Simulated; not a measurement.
DFT, PBE, plane waves, the program's default PAW files: BaPdF4, atoms displaced (from the phase in space group 140, mp-12623) (F8Pd2Ba2), 12 atoms. Basis and mesh were picked for this test and aren't claimed converged.

```yaml
cell: 6.99, 6.99, 6.99 Å; 127.3, 127.3, 77.7°
distance_to_the_nearest_atom: 1.91 to 2.64 Å
task: single point
k mesh: 4×4×6
hamiltonian.xc: pbe
kind_of_files: paw
scf.occupations.method: fermi_dirac
scf.occupations.width: 0.05 eV
output.forces: true
binding of workers (--pin): off
k-point pools (--kpoint-pools): 1
memory maximum (--max-ram): 8GiB
accuracy: medium (default)
basis.precision: auto (default)
basis.xc_grid: 2 (default)
scf.mixing.algorithm: auto (default)
scf.mixing.preconditioner: auto (default)
scf.convergence.dr2_threshold: 2.0952e-07 (default)
scf.lower_state_search: light (default)
k-points after symmetry: 52
bands_at_the_start: 68
electrons: 112
plane waves at Γ: 4123
cutoff (eV): 420
FFT grid: 48×48×48
symmetry_operations: 1
```

One run each.

All on 4 threads. Base settings, kept where nothing else is said: scf.eigensolver.kind = auto (default), scf.eigensolver.mixed_precision = false (default), scf.eigensolver.cushion = auto (default), scf.eigensolver.full_accuracy = false (default), scf.algorithm = auto (default) (scf.eigensolver.max_subspace_factor, scf.eigensolver.real_solve not set). The settings tried:
- scf.eigensolver.kind = davidson
- scf.eigensolver.kind = davidson, scf.eigensolver.cushion = true
- the base settings
- scf.eigensolver.kind = davidson, scf.eigensolver.mixed_precision = true
- scf.eigensolver.kind = davidson, scf.eigensolver.max_subspace_factor = 6
- scf.eigensolver.mixed_precision = true
- scf.eigensolver.full_accuracy = true
- scf.algorithm = direct_min
- scf.algorithm = density_mixing
- scf.eigensolver.real_solve = false
- scf.eigensolver.kind = davidson, scf.eigensolver.max_subspace_factor = 2

Name the extremes by applications of H to a band: fewest, most, and any that don't converge.

Fewest applications of H to a band, with those close behind: scf.eigensolver.real_solve = false (63597); the base settings (63614); scf.algorithm = density_mixing (63614). Most among those that reach the base run's result: scf.algorithm = direct_min (200945). All converged.

| setting | applications of H to a band | SCF iterations (all cycles of the run, searches included) | end |
|---|---|---|---|
| scf.eigensolver.real_solve = false | 63597 | 8 | converged |
| the base settings | 63614 | 8 | converged |
| scf.algorithm = density_mixing | 63614 | 8 | converged |
| scf.eigensolver.kind = davidson, scf.eigensolver.max_subspace_factor = 6 | 90575 | 8 | converged |
| scf.eigensolver.kind = davidson, scf.eigensolver.cushion = true | 93011 | 8 | converged |
| scf.eigensolver.kind = davidson | 93898 | 8 | converged |
| scf.eigensolver.kind = davidson, scf.eigensolver.mixed_precision = true | 95585 | 8 | converged |
| scf.eigensolver.mixed_precision = true | 95585 | 8 | converged |
| scf.eigensolver.kind = davidson, scf.eigensolver.max_subspace_factor = 2 | 100664 | 8 | converged |
| scf.eigensolver.full_accuracy = true | 147076 | 8 | converged |
| scf.algorithm = direct_min | 200945 | 7 | converged |

An iteration's cost differs between solvers, so these counts don't give the time.

Keys are those of the program.
